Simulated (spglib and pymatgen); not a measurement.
## TlGaSe₂ structure problem

Data:

```xyz
8
Lattice="-4.1139 4.1139 3.2664 4.1139 -4.1139 3.2664 4.1139 4.1139 -3.2664" Properties=species:S:1:pos:R:3 pbc="T T T"
Tl     0.0000     0.0000     1.6332
Tl     0.0000     0.0000     4.8996
Ga     4.1139     0.0000     1.6332
Ga     0.0000     4.1139     1.6332
Se     1.3099     2.8041     3.2664
Se     2.8041     1.3099     0.0000
Se     1.3099     5.4238     0.0000
Se     2.8041    -1.3099     3.2664
```

Task: Find the space group, the conventional cell and the occupied Wyckoff positions.

Result: Tetragonal, point group 4/mmm, Pearson symbol tI16; the primitive cell holds 8 atoms. Sites, in one of the equivalent choices of origin:

Space group I4/mcm (No. 140); a = b = 8.228 Å, c = 6.533 Å, α = β = γ = 90.00°

| atom | site | symmetry | x | y | z |
|---|---|---|---|---|---|
| Tl | 4a | 422 | 0.0000 | 0.0000 | 0.2500 |
| Ga | 4b | -42m | 0.0000 | 0.5000 | 0.2500 |
| Se | 8h | m.2m | 0.1592 | 0.3408 | 0.0000 |

Coordinates from mp-9580 of the Materials Project (computed, not measured). (spglib and pymatgen; tolerance 0.01 Å.)
